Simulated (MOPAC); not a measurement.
Input for MOPAC: AM1 on C3H8S (SMILES CCCS).

```
AM1 1SCF PRECISE CHARGE=0 THREADS=1
C3H8S

C     -1.25557761 1     0.84641350 1     0.36150613 1
C     -0.61134702 1    -0.53456454 1     0.27263412 1
C      0.90777222 1    -0.50562685 1     0.13571006 1
S      1.67356003 1     0.20852998 1     1.64637619 1
H     -0.92198096 1     1.38846966 1     1.24729608 1
H     -2.34256994 1     0.76506129 1     0.40878368 1
H     -1.00131085 1     1.45242763 1    -0.51128199 1
H     -1.00823271 1    -1.06633791 1    -0.59722147 1
H     -0.88086886 1    -1.13010188 1     1.14926532 1
H      1.29153644 1    -1.51598818 1     0.00202460 1
H      1.19874548 1     0.09647265 1    -0.72604612 1
H      2.95027378 1    -0.00475537 1     1.29041435 1
```

Program output:

```
*******************************************************************************
 **                                                                           **
 **                              MOPAC v23.2.5                                **
 **                                                                           **
 *******************************************************************************
 ** MOPAC's Digital Object Identifier: https://doi.org/10.5281/zenodo.6511958 **
 **                                                                           **
 ** Please cite the open-source release paper for use of this MOPAC version:  **
 ** J. E. Moussa and J. J. P. Stewart (2026)                                  **
 ** MOPAC: An open-source semiempirical molecular orbital program             **
 ** J. Open Source Softw., 11(119), 8025, https://doi.org/10.21105/joss.08025 **
 *******************************************************************************

                              AM1 CALCULATION RESULTS

 *******************************************************************************
 *  AM1        - The AM1 Hamiltonian to be used
 *
 *
 *
 *                 CHARGE ON SYSTEM = 0
 *
 *
 *
 *  PRECISE    - TIGHTER CRITERIA TO BE USED
 *  1SCF       - DO 1 SCF AND THEN STOP
 *  THREADS=1  - MULTI-THREADING NOT USED
 *  T=         - A TIME OF 172800.0 SECONDS REQUESTED
 *  DUMP=N     - RESTART FILE WRITTEN EVERY 7200.0 SECONDS REQUESTED
 *******************************************************************************
AM1 1SCF PRECISE CHARGE=0 THREADS=1
 C3H8S

   ATOM   CHEMICAL          X               Y               Z
  NUMBER   SYMBOL      (ANGSTROMS)     (ANGSTROMS)     (ANGSTROMS)

     1       C         -1.25557761  *   0.84641350  *   0.36150613  *
     2       C         -0.61134702  *  -0.53456454  *   0.27263412  *
     3       C          0.90777222  *  -0.50562685  *   0.13571006  *
     4       S          1.67356003  *   0.20852998  *   1.64637619  *
     5       H         -0.92198096  *   1.38846966  *   1.24729608  *
     6       H         -2.34256994  *   0.76506129  *   0.40878368  *
     7       H         -1.00131085  *   1.45242763  *  -0.51128199  *
     8       H         -1.00823271  *  -1.06633791  *  -0.59722147  *
     9       H         -0.88086886  *  -1.13010188  *   1.14926532  *
    10       H          1.29153644  *  -1.51598818  *   0.00202460  *
    11       H          1.19874548  *   0.09647265  *  -0.72604612  *
    12       H          2.95027378  *  -0.00475537  *   1.29041435  *



          CARTESIAN COORDINATES

    NO.       ATOM           X           Y           Z

     1         C         -1.2556      0.8464      0.3615
     2         C         -0.6113     -0.5346      0.2726
     3         C          0.9078     -0.5056      0.1357
     4         S          1.6736      0.2085      1.6464
     5         H         -0.9220      1.3885      1.2473
     6         H         -2.3426      0.7651      0.4088
     7         H         -1.0013      1.4524     -0.5113
     8         H         -1.0082     -1.0663     -0.5972
     9         H         -0.8809     -1.1301      1.1493
    10         H          1.2915     -1.5160      0.0020
    11         H          1.1987      0.0965     -0.7260
    12         H          2.9503     -0.0048      1.2904

  H: (AM1): M.J.S. DEWAR ET AL, J. AM. CHEM. SOC. 107 3902-3909 (1985)
  C: (AM1): M.J.S. DEWAR ET AL, J. AM. CHEM. SOC. 107 3902-3909 (1985)
  S: (AM1): M.J.S. DEWAR, Y-C YUAN, INORGANIC CHEMISTRY, 29, 3881:3890,  (1990)

           Empirical Formula: C3 H8 S  =    12 atoms



      MOLECULAR POINT GROUP   :   C1


      RHF CALCULATION, NO. OF DOUBLY OCCUPIED LEVELS = 13


 -------------------------------------------------------------------------------
 AM1 1SCF PRECISE CHARGE=0 THREADS=1
 C3H8S



     1SCF WAS SPECIFIED, SO BFGS WAS NOT USED
     SCF FIELD WAS ACHIEVED


                              AM1 CALCULATION
                                                       MOPAC v23.2.5 Linux




          FINAL HEAT OF FORMATION =        -13.03688 KCAL/MOL =     -54.54629 KJ/MOL


          COSMO AREA              =        119.16 SQUARE ANGSTROMS
          COSMO VOLUME            =        107.74 CUBIC ANGSTROMS

          IONIZATION POTENTIAL    =          8.929264 EV
          HOMO LUMO ENERGIES (EV) =         -8.929  0.802
          NO. OF FILLED LEVELS    =         13
          MOLECULAR WEIGHT        =         76.1562         POINT GROUP:  C1

          MOLECULAR DIMENSIONS (Angstroms)

            Atom       Atom       Distance
            H    12    H     6     5.42071
            H     8    H     5     3.07156
            H     9    H     7     2.77898


          SCF CALCULATIONS        =          1





   ATOM   CHEMICAL          X               Y               Z
  NUMBER   SYMBOL      (ANGSTROMS)     (ANGSTROMS)     (ANGSTROMS)

     1       C         -1.25557761  *   0.84641350  *   0.36150613  *
     2       C         -0.61134702  *  -0.53456454  *   0.27263412  *
     3       C          0.90777222  *  -0.50562685  *   0.13571006  *
     4       S          1.67356003  *   0.20852998  *   1.64637619  *
     5       H         -0.92198096  *   1.38846966  *   1.24729608  *
     6       H         -2.34256994  *   0.76506129  *   0.40878368  *
     7       H         -1.00131085  *   1.45242763  *  -0.51128199  *
     8       H         -1.00823271  *  -1.06633791  *  -0.59722147  *
     9       H         -0.88086886  *  -1.13010188  *   1.14926532  *
    10       H          1.29153644  *  -1.51598818  *   0.00202460  *
    11       H          1.19874548  *   0.09647265  *  -0.72604612  *
    12       H          2.95027378  *  -0.00475537  *   1.29041435  *

                             CARTESIAN COORDINATES

   1    C       -1.255577610     0.846413500     0.361506130
   2    C       -0.611347020    -0.534564540     0.272634120
   3    C        0.907772220    -0.505626850     0.135710060
   4    S        1.673560030     0.208529980     1.646376190
   5    H       -0.921980960     1.388469660     1.247296080
   6    H       -2.342569940     0.765061290     0.408783680
   7    H       -1.001310850     1.452427630    -0.511281990
   8    H       -1.008232710    -1.066337910    -0.597221470
   9    H       -0.880868860    -1.130101880     1.149265320
  10    H        1.291536440    -1.515988180     0.002024600
  11    H        1.198745480     0.096472650    -0.726046120
  12    H        2.950273780    -0.004755370     1.290414350


           Empirical Formula: C3 H8 S  =    12 atoms



      MOLECULAR POINT GROUP   :   C1


                  EIGENVALUES
 -35.54609 -28.51775 -22.81052 -18.06766 -16.39899 -15.77217 -14.22752 -13.57905
 -12.82973 -12.24997 -12.03422 -11.22682  -8.92926   0.80182   1.67846   3.63546
   3.82926   4.00339   4.38697   4.59182   4.66337   4.93907   5.03583   5.32350


              NET ATOMIC CHARGES AND DIPOLE CONTRIBUTIONS

  ATOM NO.   TYPE          CHARGE      No. of ELECS.   s-Pop       p-Pop
    1          C          -0.209056        4.2091     1.21569     2.99336
    2          C          -0.144415        4.1444     1.21033     2.93408
    3          C          -0.215232        4.2152     1.23346     2.98177
    4          S          -0.070055        6.0701     1.88424     4.18582
    5          H           0.087983        0.9120     0.91202
    6          H           0.074204        0.9258     0.92580
    7          H           0.071820        0.9282     0.92818
    8          H           0.081826        0.9182     0.91817
    9          H           0.092313        0.9077     0.90769
   10          H           0.094547        0.9055     0.90545
   11          H           0.096526        0.9035     0.90347
   12          H           0.039536        0.9605     0.96046
 DIPOLE           X         Y         Z       TOTAL
 POINT-CHG.    -0.471    -0.231    -0.566     0.772
 HYBRID         0.680    -0.574    -1.118     1.429
 SUM            0.209    -0.805    -1.684     1.878


          ATOMIC ORBITAL ELECTRON POPULATIONS

     Atom    s        px        py        pz
    1  C   1.21569   1.00379   0.95782   1.03175
    2  C   1.21033   0.91562   0.98707   1.03139
    3  C   1.23346   0.99104   1.02546   0.96527
    4  S   1.88424   1.06693   1.82718   1.29171
    5  H   0.91202
    6  H   0.92580
    7  H   0.92818
    8  H   0.91817
    9  H   0.90769
   10  H   0.90545
   11  H   0.90347
   12  H   0.96046

 **********************
 *                    *
 * JOB ENDED NORMALLY *
 *                    *
 **********************




 == MOPAC DONE ==
```

The run finished.

Cost: about 0.020 core-seconds (a rough figure).
